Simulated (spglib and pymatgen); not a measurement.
Nd3Pt4: one structure

This cell was written in a non-standard basis with a shifted origin.

```
CELL_PARAMETERS angstrom
      3.14243    -3.53766    12.81920
    -12.20557     8.64848     5.37869
      6.58659    -5.77054   -10.48997
ATOMIC_POSITIONS crystal
  Nd 0.45451 0.91521 0.42814
  Nd 0.33120 0.91521 0.05308
  Nd 0.45683 0.35447 0.18103
  Nd 0.07945 0.91521 0.17639
  Nd 0.20508 0.35447 0.30434
  Nd 0.08177 0.35447 0.92928
  Pt 0.76814 0.13484 0.17871
  Pt 0.76814 0.63484 0.17871
  Pt 0.04714 0.46937 0.23499
  Pt 0.54542 0.46937 0.56877
  Pt 0.15536 0.80031 0.28693
  Pt 0.99086 0.80031 0.78865
  Pt 0.48914 0.80031 0.12243
  Pt 0.38092 0.46937 0.07049
```

### Question
Find the space group, the conventional cell and the occupied Wyckoff positions.

### Answer
Trigonal, point group -3, Pearson symbol hR14; the primitive cell holds 14 atoms. Sites, in one of the equivalent choices of origin:

Space group R-3, hexagonal axes (No. 148); a = 13.6646 Å, b = 13.6646 Å, c = 5.8017 Å, α = 90.00°, β = 90.00°, γ = 120.00°

| atom | site | symmetry | x | y | z |
|---|---|---|---|---|---|
| Nd | 18f | 1 | 0.0428 | 0.2089 | 0.2399 |
| Pt | 3a | -3. | 0.0000 | 0.0000 | 0.0000 |
| Pt | 3b | -3. | 0.0000 | 0.0000 | 0.5000 |
| Pt | 18f | 1 | 0.3893 | 0.1124 | 0.0552 |

The structure is the DFT-relaxed one (GGA, GGA+U or r2SCAN) of Materials Project entry mp-1103688. (spglib and pymatgen; tolerance 0.01 Å.)
